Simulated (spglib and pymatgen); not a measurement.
Tb3(Al3Os)4 in P6₃/mmc

```cif
data_Al24Os8Tb6
_chemical_formula_sum 'Tb6 Al24 Os8'
_space_group_name_H-M_alt 'P63/mmc'
_space_group_IT_number 194
_space_group_name_Hall '-P 6c 2c'
_cell_length_a 8.78758
_cell_length_b 8.78758
_cell_length_c 9.52707
_cell_angle_alpha 90.000
_cell_angle_beta 90.000
_cell_angle_gamma 120.000
loop_
_atom_site_label
_atom_site_type_symbol
_atom_site_symmetry_multiplicity
_atom_site_Wyckoff_symbol
_atom_site_fract_x
_atom_site_fract_y
_atom_site_fract_z
_atom_site_occupancy
Tb1 Tb 6 h 0.19270 0.38541 0.25000 1
Al1 Al 4 f 0.33333 0.66667 0.01060 1
Al2 Al 12 k 0.32639 0.16320 0.07526 1
Al3 Al 6 h 0.56146 0.12291 0.25000 1
Al4 Al 2 b 0.00000 0.00000 0.25000 1
Os1 Os 6 g 0.50000 0.50000 0.50000 1
Os2 Os 2 a 0.00000 0.00000 0.00000 1
```

Problem. Describe the stacking of atomic layers parallel to (110) and the surface mesh of an ideal cut.

Solution. Surface mesh 9.527 Å × 15.221 Å, angle 90.0°, area 145.01 Å². The stacking repeats (up to a lateral shift) every 4.394 Å. Layers (atoms within 0.1 Å grouped), per mesh:

```tsv
layer	height (Å)	atoms	gap to next (Å)
1	0.00	Al2	0.47
2	0.47	Tb2	0.34
3	0.81	Al8 Os4	0.34
4	1.15	Tb2	0.47
5	1.62	Al2	1.39
6	3.01	Al12 Os4 Tb2	1.39
```

Structure: Materials Project mp-1208548, relaxed with DFT. Analysis: spglib and pymatgen, 0.01 Å.
